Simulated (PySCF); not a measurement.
CH4Cl2FNSi, SMILES Cl[Si](CF)(Cl)N. Atoms are numbered in the order given.

```xyz
10

N     -1.3724    -1.1690    -0.7190
Si    -0.1819    -0.0797    -0.1750
Cl     0.0291     1.6483    -1.3288
Cl    -0.7218     0.4945     1.7335
C      1.5405    -0.8488    -0.2038
F      1.5772    -2.0116     0.5464
H     -2.3412    -1.0645    -0.4358
H     -1.2780    -1.6654    -1.5993
H      1.8318    -1.0739    -1.2473
H      2.2787    -0.1278     0.1904
```

Coordinates come from a B3LYP-D3(BJ)/def2-SVP optimisation. The structure was generated by enumeration, and PubChem lists no compound with its InChIKey, so it may never have been made. Other conformers were not sampled.

Method: PBE/pcSseg-1 (PySCF).

GIAO shieldings, no solvent; atoms listed in one row are averaged. δ = σ(ref) − σ: ¹⁵N against NH3 (σ = 267.0 ppm); ²⁹Si against TMS (σ = 335.4 ppm); ³⁵Cl against HCl (σ = 936.5 ppm); ¹³C against TMS (σ = 182.0 ppm); ¹⁹F against CFCl3 (σ = 133.6 ppm); ¹H against TMS (σ = 31.49 ppm), references at their B3LYP-D3(BJ)/def2-TZVP geometries, non-relativistic (without spin–orbit terms, shifts of atoms bonded to Cl or Br come out too high).

**Question.** Estimate the chemical shifts. (Estimate from the structure and the level; the computed values follow.)

**Answer.** 
```json
[
 {"nucleus": "¹⁵N", "atoms": "N1", "count": "1", "δ (ppm)": "49.4"},
 {"nucleus": "²⁹Si", "atoms": "Si2", "count": "1", "δ (ppm)": "11.1"},
 {"nucleus": "³⁵Cl", "atoms": "Cl3", "count": "1", "δ (ppm)": "140.1"},
 {"nucleus": "³⁵Cl", "atoms": "Cl4", "count": "1", "δ (ppm)": "77.8"},
 {"nucleus": "¹³C", "atoms": "C5", "count": "1", "δ (ppm)": "83.4"},
 {"nucleus": "¹⁹F", "atoms": "F6", "count": "1", "δ (ppm)": "-311.4"},
 {"nucleus": "¹H", "atoms": "H9, H10", "count": "2", "δ (ppm)": "4.80"},
 {"nucleus": "¹H", "atoms": "H7", "count": "1", "δ (ppm)": "1.80"},
 {"nucleus": "¹H", "atoms": "H8", "count": "1", "δ (ppm)": "1.46"}
]
```
